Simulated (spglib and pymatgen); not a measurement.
## In2AsPt8 in P4/mmm

Space group P4/mmm (No. 123); a = 4.010 Å, b = 4.010 Å, c = 11.208 Å, α = 90.00°, β = 90.00°, γ = 90.00°

```
atom  site  symmetry       x       y       z
----  ----  --------  ------  ------  ------
In      2h       4mm  0.5000  0.5000  0.1804
As      1b     4/mmm  0.0000  0.0000  0.5000
Pt      2f      mmm.  0.0000  0.5000  0.0000
Pt      4i      2mm.  0.0000  0.5000  0.3625
Pt      2g       4mm  0.0000  0.0000  0.1796
```

Problem. What layers does a cut along (001) meet, and what is the surface unit cell?

Solution. Surface mesh 4.010 Å × 4.010 Å, angle 90.0°, area 16.08 Å². The stacking repeats (up to a lateral shift) every 11.208 Å. Layers (atoms within 0.1 Å grouped), per mesh:

```tsv
layer	height (Å)	atoms	gap to next (Å)
1	0.00	Pt2	1.54
2	1.54	As	1.54
3	3.08	Pt2	2.05
4	5.13	In Pt	2.02
5	7.15	Pt2	2.02
6	9.16	Pt In	2.05
```

Coordinates from mp-1102174 of the Materials Project (computed, not measured). (spglib and pymatgen; tolerance 0.01 Å.)
